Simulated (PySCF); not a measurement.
Gas-phase reaction: SnS + 4 H + SO2 → SnH4 + 2 SO

Computed with PySCF (xtb for GFN2) and rigid-rotor harmonic-oscillator thermochemistry at 1 bar. † marks an energy on the PBE0/def2-TZVP geometry and frequencies; other levels use their own. MP2 and CCSD(T) freeze the core. Open shells (unrestricted): H (multiplicity 2), SO (multiplicity 3); the rest are closed-shell singlets. GFN2 has no spin-polarisation term. B3LYP is the form with VWN-RPA correlation. Sn: scalar-relativistic def2 core potential, no spin-orbit coupling. MP2 isn't extrapolated to the basis-set limit. CCSD(T) isn't extrapolated to the basis-set limit. Warning, large T1 diagnostic: SO2, SnS (CCSD(T)/def2-TZVPP†).

B3LYP/def2-TZVP† gives ΔH°(298 K) = -565 kJ.

What do GFN2-xTB, MP2/def2-SVP†, CCSD(T)/def2-TZVPP† give?

GFN2-xTB: -539 kJ; MP2/def2-SVP†: -500 kJ; CCSD(T)/def2-TZVPP†: -547 kJ. For scale, ΔH°(298 K) is -565 kJ at this level, -548 kJ at ωB97M-V/def2-TZVP†, and runs from -575 to -445 kJ over the 18 levels computed.
